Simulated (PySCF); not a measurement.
Gas-phase reaction: 2 GaH3 + 3 Cl2 = 2 GaCl3 + 6 H

Energies from PySCF, thermal terms from the rigid-rotor harmonic-oscillator model, ideal gas at 1 bar. † marks an energy on the PBE0/def2-TZVP geometry and frequencies; other levels use their own. MP2 and CCSD(T) freeze the core. 6-31G* has spherical d functions here. Open shells (unrestricted): H (multiplicity 2); the rest are closed-shell singlets. B3LYP is the form with VWN-RPA correlation. Ga: all electrons, no relativistic terms. GaH3: computed as isolated molecules; such fragments, hydroxides, amides, oligomers or adducts are transient or little studied in the gas. MP2 isn't extrapolated to the basis-set limit; its ΔH°(298 K) is -141.7 kJ in def2-SVP and -18.0 kJ in def2-TZVPP. CCSD(T) isn't extrapolated to the basis-set limit; its ΔH°(298 K) is -11.0 kJ in def2-SVP and 104.9 kJ in def2-TZVPP. The harmonic model lacks anharmonicity and excited electronic states, which grow with temperature; levels with a mode under 35 cm⁻¹ are left out.

ΔH° and ΔS° at 298 K: B3LYP/6-31G* 154 kJ, 235 J/K; BLYP/def2-TZVP† 222 kJ, 235 J/K; CCSD(T)/def2-SVP† -11 kJ, 235 J/K; HF/def2-TZVP† -238 kJ, 235 J/K; M06-2X/def2-TZVP† 49 kJ, 235 J/K; MP2/def2-SVP† -142 kJ, 235 J/K.

Problem. With the heat capacities included, give log10 K (1 bar) at 500, 600, 1400, 2000, 2500 K from B3LYP/6-31G*, BLYP/def2-TZVP†, CCSD(T)/def2-SVP†, HF/def2-TZVP†, M06-2X/def2-TZVP†, MP2/def2-SVP†.

Solution. 
```csv
T (K),B3LYP/6-31G*,BLYP/def2-TZVP†,CCSD(T)/def2-SVP†,HF/def2-TZVP†,M06-2X/def2-TZVP†,MP2/def2-SVP†
500,-3.4,-10.4,13.9,37.7,7.7,27.6
600,-0.4,-6.2,14.0,33.8,8.8,25.4
1400,9.1,6.6,15.3,23.8,13.1,20.2
2000,11.5,9.8,15.9,21.9,14.4,19.3
2500,12.7,11.4,16.2,21.0,15.0,19.0
```
